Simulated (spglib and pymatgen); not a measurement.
## YPO$_{4}$: one structure

```yaml
crystal:
  lattice:
    - [-3.44492, 3.44492, 3.01187]
    - [3.44492, -3.44492, 3.01187]
    - [3.44492, 3.44492, -3.01187]
  atoms:
    - { symbol: Y, position: [0.00000, 0.00000, 0.00000] }
    - { symbol: Y, position: [0.75000, 0.25000, 0.50000] }
    - { symbol: P, position: [0.25000, 0.75000, 0.50000] }
    - { symbol: P, position: [0.50000, 0.50000, 0.00000] }
    - { symbol: O, position: [0.16640, 0.34105, 0.82535] }
    - { symbol: O, position: [0.09105, 0.76570, 0.67465] }
    - { symbol: O, position: [0.51570, 0.34105, 0.17465] }
    - { symbol: O, position: [0.09105, 0.41640, 0.32535] }
    - { symbol: O, position: [0.58360, 0.90895, 0.67465] }
    - { symbol: O, position: [0.65895, 0.83360, 0.17465] }
    - { symbol: O, position: [0.23430, 0.90895, 0.32535] }
    - { symbol: O, position: [0.65895, 0.48430, 0.82535] }
```

### Question
Give the reciprocal lattice vectors (with 2π) and the volume of the Brillouin zone.

### Answer
rows in 1/Å:
```
0.0000  0.9119  1.0431
0.9119  0.0000  1.0431
0.9119  0.9119  0.0000
```

Zone volume 1.735 Å⁻³.

### Question
How many irreducible k-points remain of a Γ-centred 10×10×10 mesh, with time reversal?

### Answer
102 of 1000.

The structure is the DFT-relaxed one (GGA, GGA+U or r2SCAN) of Materials Project entry mp-5132. (spglib and pymatgen; tolerance 0.01 Å.)
